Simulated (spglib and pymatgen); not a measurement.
Space group Cm (No. 8); a = 6.788 Å, b = 6.566 Å, c = 5.577 Å, α = γ = 90.00°, β = 125.21°

```
atom  site  symmetry       x       y       z
----  ----  --------  ------  ------  ------
Zn      2a         m  0.1427  0.5000  0.1181
Zn      4b         1  0.0354  0.2794  0.5198
Sb      2a         m  0.0605  0.0000  0.0024
N       4b         1  0.1765  0.2345  0.2999
N       2a         m  0.1987  0.5000  0.8122
```

### Question
Generate every atomic position in the conventional cell.

### Answer
14 atoms, in fractional coordinates:

| atom | x | y | z |
|---|---|---|---|
| Zn | 0.1427 | 0.5000 | 0.1181 |
| Zn | 0.6427 | 0.0000 | 0.1181 |
| Zn | 0.0354 | 0.2794 | 0.5198 |
| Zn | 0.0354 | 0.7206 | 0.5198 |
| Zn | 0.5354 | 0.2206 | 0.5198 |
| Zn | 0.5354 | 0.7794 | 0.5198 |
| Sb | 0.0605 | 0.0000 | 0.0024 |
| Sb | 0.5605 | 0.5000 | 0.0024 |
| N | 0.1765 | 0.2345 | 0.2999 |
| N | 0.1765 | 0.7655 | 0.2999 |
| N | 0.6765 | 0.2655 | 0.2999 |
| N | 0.6765 | 0.7345 | 0.2999 |
| N | 0.1987 | 0.5000 | 0.8122 |
| N | 0.6987 | 0.0000 | 0.8122 |

The structure is the DFT-relaxed one (GGA, GGA+U or r2SCAN) of Materials Project entry mp-1271278. By spglib and pymatgen, symprec 0.01 Å.
